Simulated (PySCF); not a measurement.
Donors bound to Ga(CH3)3. All species are isolated molecules in the gas phase. One relaxed conformer stands for each flexible species; it need not be the lowest. Strings in code marks are SMILES.

The charge on the central atom (Mulliken) from two functionals at the same geometries (PBE0-D3(BJ)/def2-SVP), both in PySCF: PBE-D3(BJ)/def2-TZVP and B3LYP-D3(BJ)/def2-TZVP. B3LYP has the VWN-RPA correlation part, as in Gaussian. 

```
species                                    PBE-D3(BJ)/def2-TZVP (e)  B3LYP-D3(BJ)/def2-TZVP (e)
-----------------------------------------  ------------------------  --------------------------
adduct with NH3 ([Ga(CH3)3(NH3)])                              0.25                        0.37
adduct with O(CH3)2 ([Ga(CH3)3(O(CH3)2)])                      0.33                        0.46
adduct with CO ([Ga(CH3)3(CO)])                                0.21                        0.32
adduct with H2S ([Ga(CH3)3(H2S)])                              0.25                        0.36
adduct with CH3OH ([Ga(CH3)3(CH3OH)])                          0.31                        0.43
adduct with S(CH3)2                                            0.29                        0.41
```

Over these rows, drawn at random from the members with no instability flagged (it was tested for open shells, ions and some series alone), PBE minus B3LYP-D3(BJ): mean -0.12 e, from -0.13 e to -0.10 e.
